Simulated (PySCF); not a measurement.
Gas-phase reaction: InH + 2 InCl₃ = 3 InCl₂ + H

Energies from PySCF, thermal terms from the rigid-rotor harmonic-oscillator model, ideal gas at 1 bar. † marks an energy on the PBE0/def2-TZVP geometry and frequencies. MP2 freezes the core. Open shells (unrestricted): InCl₂ (multiplicity 2), H (multiplicity 2); the rest are closed-shell singlets. B3LYP is the form with VWN-RPA correlation. In: scalar-relativistic def2 core potential, no spin-orbit coupling. InH, InCl₂: computed as isolated molecules; such fragments, hydroxides, amides, oligomers or adducts are transient or little studied in the gas. MP2 isn't extrapolated to the basis-set limit; its ΔH°(298 K) is 338.2 kJ in def2-SVP and 358.9 kJ in def2-TZVPP. The harmonic model lacks anharmonicity and excited electronic states, which grow with temperature; levels with a mode under 35 cm⁻¹ are left out. Soft modes under 120 cm⁻¹ make the harmonic entropy rough for InCl₃, InCl₂.

ΔH° and ΔS° at 298 K: B3LYP/def2-TZVP† 315 kJ, 167 J/K; M06-2X/def2-TZVP† 312 kJ, 167 J/K; MP2/def2-SVP† 338 kJ, 167 J/K.

Task: With the heat capacities included, give log10 K (1 bar) at 500, 600, 1000, 1200, 1400 K from B3LYP/def2-TZVP†, M06-2X/def2-TZVP†, MP2/def2-SVP†.

Result: 
```tsv
T (K)	B3LYP/def2-TZVP†	M06-2X/def2-TZVP†	MP2/def2-SVP†
500	-24.2	-23.9	-26.6
600	-18.7	-18.4	-20.7
1000	-7.7	-7.6	-8.9
1200	-5.0	-4.9	-6.0
1400	-3.1	-3.0	-3.9
```
